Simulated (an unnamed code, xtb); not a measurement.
Bond length: GFN2-xTB against B3LYP (VWN5) for 16 species with C–H bonds (Å; each level at its own relaxed geometries; xtb for GFN2-xTB; the unnamed code for the rest; where no basis is named, def2-TZVP; DFT functionals carry a dispersion term only where D3 is named).

| species | quantity | GFN2-xTB | PBE | B3LYP (VWN5) | GFN2-xTB − B3LYP (VWN5) |
|---|---|---|---|---|---|
| [C3H11OSi]+ (SMILES C[Si](C)(C)[OH2+]), singlet | mean C–H bond | 1.088 | 1.101 | 1.093 | -0.005 |
| C2H6Cl2Si (SMILES [SiH3][C@@H](Cl)CCl), singlet | mean C–H bond | 1.091 | 1.098 | 1.088 | +0.003 |
| CH6Si2, C1[SiH2][SiH2]1 (C2v), singlet | mean C–H bond | 1.083 | 1.095 | 1.087 | -0.004 |
| CH6Cl2Si2 (SMILES C[Si]([SiH3])(Cl)Cl), singlet | mean C–H bond | 1.087 | 1.099 | 1.092 | -0.005 |
| CH6F2Si2 (SMILES FC(F)[SiH2][SiH3]), singlet | mean C–H bond | 1.098 | 1.105 | 1.094 | +0.004 |
| CH4F2Si (SMILES C[SiH](F)F), singlet | mean C–H bond | 1.087 | 1.100 | 1.092 | -0.005 |
| C2H6OSi2 (SMILES C1=C[SiH2][SiH2]O1), singlet | mean C–H bond | 1.081 | 1.093 | 1.084 | -0.003 |
| GeH2(CH3)2, singlet | mean C–H bond | 1.087 | 1.098 | 1.091 | -0.004 |
| AlH3(NMe3), singlet | mean C–H bond | 1.091 | 1.099 | 1.091 | +0.001 |
| C3H10Si (SMILES CC[SiH2]C), singlet | mean C–H bond | 1.088 | 1.101 | 1.093 | -0.005 |
| CH8OSi2 (SMILES OC[SiH2][SiH3]), singlet | mean C–H bond | 1.096 | 1.107 | 1.098 | -0.002 |
| C2H5FSi (SMILES C=C(F)[SiH3]), singlet | mean C–H bond | 1.076 | 1.090 | 1.082 | -0.006 |
| C3H10Ga2 (SMILES CC[CH]([GaH2])[GaH2]), singlet | mean C–H bond | 1.097 | 1.103 | 1.095 | +0.002 |
| C2H9FSi2 (SMILES C[C@@H]([SiH3])[SiH2]F), singlet | mean C–H bond | 1.091 | 1.103 | 1.095 | -0.004 |
| C2H4AlN, bonds 2 Al–C, 1 Al–H, 1 Al–N, 1 C–C, 3 C–H, 1 C–N (Cs), singlet | mean C–H bond | 1.093 | 1.105 | 1.096 | -0.002 |
| C2H6GaN (SMILES [H]/N=[CH]\[GaH][CH3]), singlet | mean C–H bond | 1.094 | 1.101 | 1.093 | +0.001 |

Over these rows GFN2-xTB lies above B3LYP (VWN5) in 5 and below it in 11. Mean signed difference -0.002 Å (median -0.004), mean absolute 0.004 Å. Range: -0.006 (C2H5FSi (SMILES C=C(F)[SiH3]), singlet) to +0.004 (CH6F2Si2 (SMILES FC(F)[SiH2][SiH3]), singlet); nearest: AlH3(NMe3), singlet; C2H6GaN (SMILES [H]/N=[CH]\[GaH][CH3]), singlet.

B3LYP (VWN5) is itself an approximate functional, so these are differences between two approximations. How the rows were picked: each rests on the lowest structure that B3LYP (VWN5) found for a species, here main-group singlets alone whose bonds of this kind lie within 0.06 Å of each other, and only if it has the bonds drawn (isomer and cluster sets apart). 64 such values of this class stand on points that pass the checks (modes over 15 cm⁻¹, clear bonding, no singlet with degenerate open orbitals and, where defined, T1 under 0.022 for singlets or 0.03 for open shells and <S²> within 0.1 of the pure value); species with a large T1 in CCSD(T) are not taken. For 40 of them GFN2-xTB reaches like points (same bonds, angles within 12°, torsions within 30°, angle sums at three-coordinate atoms within 8°) that pass too; the other 24 are left out, so the spread may be understated. These 16, one a species, are a random draw from those not tabulated elsewhere. Differences are taken before rounding.

C3H10Ga2 (SMILES CC[CH]([GaH2])[GaH2]), singlet, C2H6GaN (SMILES [H]/N=[CH]\[GaH][CH3]), singlet: The multiplicity was held at 1; other spin states were not compared, and one may lie lower.
